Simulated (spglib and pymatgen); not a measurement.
Space group P4/ncc, origin choice 1 (No. 130); a = b = 8.6103 Å, c = 16.6662 Å, α = β = γ = 90.00°

```
atom  site  symmetry       x       y       z
----  ----  --------  ------  ------  ------
Ba     16g         1  0.1675  0.1974  0.1104
Ba      4c       4..  0.5000  0.0000  0.2166
Ge      8f       ..2  0.1072  0.1072  0.7500
Ge      4c       4..  0.5000  0.0000  0.0077
```

**Question.** List all atoms of the conventional cell.

**Answer.** 32 atoms, in fractional coordinates:

| atom | x | y | z |
|---|---|---|---|
| Ba | 0.1675 | 0.1974 | 0.1104 |
| Ba | 0.1675 | 0.8026 | 0.6104 |
| Ba | 0.1974 | 0.1675 | 0.3896 |
| Ba | 0.1974 | 0.8325 | 0.8896 |
| Ba | 0.3026 | 0.3325 | 0.6104 |
| Ba | 0.3026 | 0.6675 | 0.1104 |
| Ba | 0.3325 | 0.3026 | 0.8896 |
| Ba | 0.3325 | 0.6974 | 0.3896 |
| Ba | 0.6675 | 0.3026 | 0.3896 |
| Ba | 0.6675 | 0.6974 | 0.8896 |
| Ba | 0.6974 | 0.3325 | 0.1104 |
| Ba | 0.6974 | 0.6675 | 0.6104 |
| Ba | 0.8026 | 0.1675 | 0.8896 |
| Ba | 0.8026 | 0.8325 | 0.3896 |
| Ba | 0.8325 | 0.1974 | 0.6104 |
| Ba | 0.8325 | 0.8026 | 0.1104 |
| Ba | 0.0000 | 0.5000 | 0.2834 |
| Ba | 0.0000 | 0.5000 | 0.7834 |
| Ba | 0.5000 | 0.0000 | 0.2166 |
| Ba | 0.5000 | 0.0000 | 0.7166 |
| Ge | 0.1072 | 0.1072 | 0.7500 |
| Ge | 0.1072 | 0.8928 | 0.2500 |
| Ge | 0.3928 | 0.3928 | 0.2500 |
| Ge | 0.3928 | 0.6072 | 0.7500 |
| Ge | 0.6072 | 0.3928 | 0.7500 |
| Ge | 0.6072 | 0.6072 | 0.2500 |
| Ge | 0.8928 | 0.1072 | 0.2500 |
| Ge | 0.8928 | 0.8928 | 0.7500 |
| Ge | 0.0000 | 0.5000 | 0.4923 |
| Ge | 0.0000 | 0.5000 | 0.9923 |
| Ge | 0.5000 | 0.0000 | 0.0077 |
| Ge | 0.5000 | 0.0000 | 0.5077 |

Structure: Materials Project mp-21538, relaxed with DFT. Analysis: spglib and pymatgen, 0.01 Å.
